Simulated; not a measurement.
# La2PbS4 (I-42d):Ta_La, thermodynamic levels from a 28-atom cell, part 2 of 2

Charge states of Ta_La in La2PbS4 (I-42d), set against the band edges. Model: a cell of 28 host atoms with 1 La taken out and 1 Ta put in.

Place-levels on PBEsol runs: charge-transition levels and formation energies with image-charge correction and potential alignment at the atomic sites; PAW set soft_1.

So far. Step 5 (place-levels, PBEsol, cutoff 250): Under PBEsol the gap is 2.11 eV, (+2/+1) 1.25, (+1/0) 1.54 eV; the stage before (PBEsol) gave a gap of 2.15 eV and levels within 0.10 eV of these. Step 6 (Placing the levels, PBEsol, cutoff 460): Under PBEsol the gap is 2.09 eV, (+2/+1) 1.23, (+1/0) 1.52 eV; the stage before (PBEsol) gave a gap of 2.11 eV and levels within 0.02 eV of these.

**7. Levels against the band edges, PBEsol, cutoff 520**

The input, qp1_M1.s3/input.yaml:

```yaml
crystal:
  checkpoint: "../qp1_M1.relax.run"
  host: checkpoint
total_charge: 1
basis:
  ecutwfc: 520
  xc_grid: 2
hamiltonian:
  xc: pbesol
  pseudopotentials: { kind: paw, paw: { folder: soft_1 }, xc_functional: pbe }
kpoints:
  mp_grid: { grid: [1, 1, 1], shift: [0.25, 0.25, 0.25] }
magnetization:
  spin_polarized: true
  initial_magnetization: 1
  spin_locking: { lock_magnetization: hard }
scf:
  occupations: { method: fixed }
  max_iter: 60
output:
  forces: true
  eigenvalues: true
  charged_corrections:
    epsilon: [9.96, 9.96, 9.64]
    static_epsilon: [38.55, 38.55, 34.96]
    defect_position: [0.75, 0.365131, 0.375]
checkpoint:
  write: "../qp1_M1.s3.run"
  compress: false
  write_wavefunctions: false
  write_every: 100000
```

Wall time 20 s (4 threads of Arm Neoverse V2, shared host); peak memory 1.8 GiB; 77 s of CPU time.

The input, levels.s3.yaml:

```yaml
host:
  run: host.s3.run
  levels_from: { run: edges.s3.run }
states: [q0.s3.run, qp1_M1.s3.run, qp2.s3.run, q0_M2.s3.run]
geometry_from:
  q0.s3.run: q0.relax.run
  qp1_M1.s3.run: qp1_M1.relax.run
  qp2.s3.run: qp2.relax.run
  q0_M2.s3.run: q0_M2.relax.run
  host.s3.run: host.relax.run
```

On the command line:

```bash
$ dft place-levels levels.s3.yaml -- --threads 4 --pin off --max-ram 15073MiB
```

Numbers of over 12 decimals in the logs are rounded to 6 here.

The log of the run:

```text
(+2/+1) 1.234 eV above the valence edge, 0.852 eV under the conduction edge
(+1/0) 1.524 eV above the valence edge, 0.562 eV under the conduction edge
[...]
[... the lines on each state left out ...]
```

The job ended after 0.17 s (4 threads).

Under PBEsol the gap is 2.09 eV, (+2/+1) 1.23, (+1/0) 1.52 eV; the stage before (PBEsol) gave a gap of 2.09 eV and levels within 0.00 eV of these.

**8. Levels against the band edges, PBEsol, cutoff 600**

qp1_M1.s4/input.yaml, as its differences from qp1_M1.s3/input.yaml of step 7:

```diff
@@ -5,3 +5,3 @@
 basis:
-  ecutwfc: 520
+  ecutwfc: 600
   xc_grid: 2
@@ -27,3 +27,3 @@
 checkpoint:
-  write: "../qp1_M1.s3.run"
+  write: "../qp1_M1.s4.run"
   compress: false
```

Elapsed: 24 s, on 4 threads; peak memory 2.1 GiB.

The input, levels.s4.yaml:

```yaml
host:
  run: host.s4.run
  levels_from: { run: edges.s4.run }
states: [q0.s4.run, qp1_M1.s4.run, qp2.s4.run, q0_M2.s4.run]
geometry_from:
  q0.s4.run: q0.relax.run
  qp1_M1.s4.run: qp1_M1.relax.run
  qp2.s4.run: qp2.relax.run
  q0_M2.s4.run: q0_M2.relax.run
  host.s4.run: host.relax.run
```

On the command line:

```bash
$ dft place-levels levels.s4.yaml -- --threads 4 --pin off --max-ram 15073MiB
```

The log of the run:

```text
(+2/+1) 1.234 eV above the valence edge, 0.852 eV under the conduction edge
(+1/0) 1.524 eV above the valence edge, 0.562 eV under the conduction edge
[...]
[... the lines on each state left out ...]
```

Run time: 0.16 s. Hardware: 4 threads.

Under PBEsol the gap is 2.09 eV, (+2/+1) 1.23, (+1/0) 1.52 eV; the stage before (PBEsol) gave a gap of 2.09 eV and levels within 0.00 eV of these.

**9. place-levels, PBEsol, cutoff 800**

qp1_M1.s5/input.yaml, as its differences from qp1_M1.s4/input.yaml of step 8:

```diff
@@ -5,3 +5,3 @@
 basis:
-  ecutwfc: 600
+  ecutwfc: 800
   xc_grid: 2
@@ -27,3 +27,3 @@
 checkpoint:
-  write: "../qp1_M1.s4.run"
+  write: "../qp1_M1.s5.run"
   compress: false
```

Run time: 36 s. Hardware: 4 threads; peak memory 3 GiB.

The input, levels.s5.yaml:

```yaml
host:
  run: host.s5.run
  levels_from: { run: edges.s5.run }
states: [q0.s5.run, qp1_M1.s5.run, qp2.s5.run, q0_M2.s5.run]
geometry_from:
  q0.s5.run: q0.relax.run
  qp1_M1.s5.run: qp1_M1.relax.run
  qp2.s5.run: qp2.relax.run
  q0_M2.s5.run: q0_M2.relax.run
  host.s5.run: host.relax.run
```

On the command line:

```bash
$ dft place-levels levels.s5.yaml -- --threads 4 --pin off --max-ram 15073MiB
```

The log of the run:

```text
(+2/+1) 1.234 eV above the valence edge, 0.852 eV under the conduction edge
(+1/0) 1.524 eV above the valence edge, 0.562 eV under the conduction edge
[...]
[... the lines on each state left out ...]
```

Run time: 0.17 s. Hardware: 4 threads.

Under PBEsol the gap is 2.09 eV, (+2/+1) 1.23, (+1/0) 1.52 eV; the stage before (PBEsol) gave a gap of 2.09 eV and levels within 0.00 eV of these.

**10. Side by side**

Levels between neighbouring charges, in eV above each run's own valence top:

```tsv
	gap (eV)	(+2/+1)	(+1/0)	CPU time a state at this stage (restarts are quicker than cold starts)
PBEsol, (¼, ¼, ¼)	2.09	1.23	1.52	29 s
cutoff 200 eV	2.15	1.35	1.64	16 s
cutoff 250 eV	2.11	1.25	1.54	22 s
cutoff 460 eV	2.09	1.23	1.52	47 s
cutoff 520 eV	2.09	1.23	1.52	59 s
cutoff 600 eV	2.09	1.23	1.52	71 s
cutoff 800 eV	2.09	1.23	1.52	1.8 min
```

Cost of the single points in the series (mean over the states), on Arm Neoverse V2, shared host:

```tsv
setting	threads	wall time	peak memory (GiB)	SCF cycles	plane waves
cutoff 200 eV	4	4.5 s	0.70	11	4159
cutoff 250 eV	4	6.1 s	0.83	12	5839
cutoff 460 eV	4	13 s	1.5	12	14667
cutoff 520 eV	4	15 s	1.8	12	17493
cutoff 600 eV	4	18 s	2.1	12	21831
cutoff 800 eV	4	28 s	3.0	12	33463
```

**11. What came out**

| Property | Result |
| --- | --- |
| gap of the host | 2.09 eV (PBEsol) |
| level (plus 2/plus 1) | 1.23 eV above the valence top |
| level (plus 1/0) | 1.52 eV above the valence top |
| lowest of the charges placed, just above the valence top (0.02 eV) | +2 |
| lowest of the charges placed, just below the conduction bottom (0.02 eV) | 0 |
| lowest formation energy at mid-gap of the charges run, elemental references | 4.81 eV |

**Reading.** Of the charges placed (0, +1 and +2), the lowest changes at 1.23 eV (+2/+1) and 1.52 eV (+1/0) above the valence top, in a gap of 2.09 eV. Charges above +2 and below 0 were not placed, so these runs say nothing of levels that involve them. States placed: +2 at 0 μB; +1 at 1 μB; 0 at 2 μB and 0 μB. Other spin states or structures, where not listed, weren't placed. Against the last setting (cutoff 800 eV) the levels differ by up to 0.12 eV at cutoff 200 eV, 0.02 eV at cutoff 250 eV, 0.00 eV at cutoff 460 eV, 0.00 eV at cutoff 520 eV, 0.00 eV at cutoff 600 eV; coarse members of the series are not the defect's levels. Ta is taken at its element; compounds, which aren't counted here, bound the chemical potentials and would shift these formation energies. The program doubts the alignment of potentials for at least one state, a sign that the cell is small. What this leaves open: one k-point off the zone centre stands for the whole zone; the images are only 8.6 Å apart; PBEsol makes the gap too small and tends to spread out bound carriers; spin–orbit coupling, which can matter with heavy atoms, is left out.

[Logs are printed without paths, hosts, clocks, repeated set-up lines and the standing remarks that a program may print on its own settings, such as how far it seeks lower states.]

[Hosts, paths, dates, database ids (printed as entryN), source tags and the programs' standing remarks are cut or masked in the printed files.]

[Where a table of states has a column of steps, it counts the stored structures, which are thinned; the runs took as many ionic steps or more.]

[A defect's name tells the site on which it was built; relaxed atoms can leave that site.]

[For some hosts the program warned that the k-mesh of the response run may be too coarse for force constants and the static dielectric constant; such warnings are not shown here.]
